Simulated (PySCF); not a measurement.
Gas-phase reaction: 3 BH2 + 3 N = borazine

Energies from PySCF, thermal terms from the rigid-rotor harmonic-oscillator model, ideal gas at 1 bar. S°(298 K) at PBE0/def2-TZVP differs from the NASA 1993 table for BH2 (+14 J/mol/K); whether the harmonic model or the table's entry is off was not settled. † marks an energy on the PBE0/def2-TZVP geometry and frequencies; other levels use their own. CCSD(T) freezes the core. 6-31G* has spherical d functions here. Open shells (unrestricted): BH2 (multiplicity 2), N (multiplicity 4); the rest are closed-shell singlets. B3LYP is the form with VWN-RPA correlation. CCSD(T) isn't extrapolated to the basis-set limit. The harmonic model lacks anharmonicity and excited electronic states, which grow with temperature; levels with a mode under 35 cm⁻¹ are left out.

ΔH° and ΔS° at 298 K: B3LYP/6-31G* -2829 kJ, -755 J/K; B3LYP/def2-TZVP† -2850 kJ, -755 J/K; CCSD(T)/def2-SVP† -2718 kJ, -755 J/K.

Problem. With the heat capacities included, give log10 K (1 bar) at 800, 1000, 1400, 1600, 2000 K from B3LYP/6-31G*, B3LYP/def2-TZVP†, CCSD(T)/def2-SVP†.

Solution. 
```csv
T (K),B3LYP/6-31G*,B3LYP/def2-TZVP†,CCSD(T)/def2-SVP†
800,144.4,145.8,137.2
1000,107.4,108.5,101.6
1400,65.0,65.8,60.9
1600,51.9,52.6,48.3
2000,33.5,34.0,30.6
```
